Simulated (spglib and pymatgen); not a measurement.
Film: Mg3Au, P6₃/mmc (No. 194), a = b = 4.6639 Å, c = 8.4769 Å, α = β = 90.00°, γ = 120.00°.

Substrate: Ge, Fd-3m, origin choice 1 (No. 227), a = b = c = 5.6749 Å, α = β = γ = 90.00°; face (001).

Task: How well do low-index faces of Mg3Au match Ge (001)? Give a small common cell within about 3 % in length and 1 % in angle.

Result: This is not unique; one that fits is lattice matching after Zur and McGill, cells up to 250 Å², about 3 % in length and 1 % in angle, strain as put on the film; geometry alone, chemistry at the interface ignored.

```tsv
film face	film meshes	substrate meshes	area (Å²)	side 1 (Å)	side 2 (Å)	angle (°)	strain 1 (%)	strain 2 (%)
(001)	5	6	96.6	8.03	12.69	71.6	-0.7	+2.8
(100)	6	15	241.5	16.54	16.54	61.9	+1.1	+1.1
(110)	none	–	–	–	–	–	–	–
(101)	none	–	–	–	–	–	–	–
```

Ge: Structure: Materials Project mp-32, relaxed with DFT.

Structure: Materials Project mp-1078964, relaxed with DFT. (spglib and pymatgen; tolerance 0.01 Å.)
